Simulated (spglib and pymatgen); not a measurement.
```cif
data_Fe2La2Rh2Si4
_chemical_formula_sum 'La2 Fe2 Si4 Rh2'
_space_group_name_H-M_alt 'I-4m2'
_space_group_IT_number 119
_space_group_name_Hall 'I -4 -2'
_cell_length_a 4.11498
_cell_length_b 4.11498
_cell_length_c 10.12877
_cell_angle_alpha 90.000
_cell_angle_beta 90.000
_cell_angle_gamma 90.000
loop_
_atom_site_label
_atom_site_type_symbol
_atom_site_symmetry_multiplicity
_atom_site_Wyckoff_symbol
_atom_site_fract_x
_atom_site_fract_y
_atom_site_fract_z
_atom_site_occupancy
La1 La 2 a 0.00000 0.00000 0.00000 1
Fe1 Fe 2 d 0.50000 0.00000 0.25000 1
Si1 Si 4 e 0.00000 0.00000 0.36531 1
Rh1 Rh 2 c 0.00000 0.50000 0.25000 1
```

Compute the powder pattern for Cu Kα1 radiation (λ = 1.54056 Å).

Simulated powder pattern, Cu Kα1, λ = 1.54056 Å (kinematic, ideal powder, no thermal factors, no anomalous dispersion; the 30 strongest lines at most, above 1 %, up to 2θ = 90°):

| 2θ (°) | d (Å) | I/Imax (%) | hkl |
|---|---|---|---|
| 17.50 | 5.064 | 3.1 | (002) |
| 23.31 | 3.812 | 38 | (101) |
| 34.33 | 2.610 | 45 | (103) |
| 35.42 | 2.532 | 18 | (004) |
| 35.55 | 2.523 | 100 | (112) |
| 43.97 | 2.057 | 40 | (200) |
| 47.56 | 1.910 | 3.6 | (114) |
| 50.15 | 1.817 | 12 | (105) |
| 50.35 | 1.811 | 9.9 | (211) |
| 56.94 | 1.616 | 20 | (213) |
| 57.68 | 1.597 | 16 | (204) |
| 63.68 | 1.460 | 21 | (116) |
| 63.94 | 1.455 | 13 | (220) |
| 68.71 | 1.365 | 1.5 | (107) |
| 68.87 | 1.362 | 9.3 | (215) |
| 69.04 | 1.359 | 1.9 | (301) |
| 74.62 | 1.271 | 4.6 | (303) |
| 74.95 | 1.266 | 3.8 | (008) |
| 75.27 | 1.261 | 7.3 | (224) |
| 75.35 | 1.260 | 21 | (312) |
| 83.45 | 1.157 | 1.1 | (314) |
| 85.25 | 1.137 | 1.8 | (217) |
| 85.40 | 1.136 | 2.7 | (305) |
| 85.56 | 1.134 | 2.3 | (321) |

Structure: Materials Project mp-1222890, relaxed with DFT. Worked out with spglib and pymatgen to 0.01 Å.
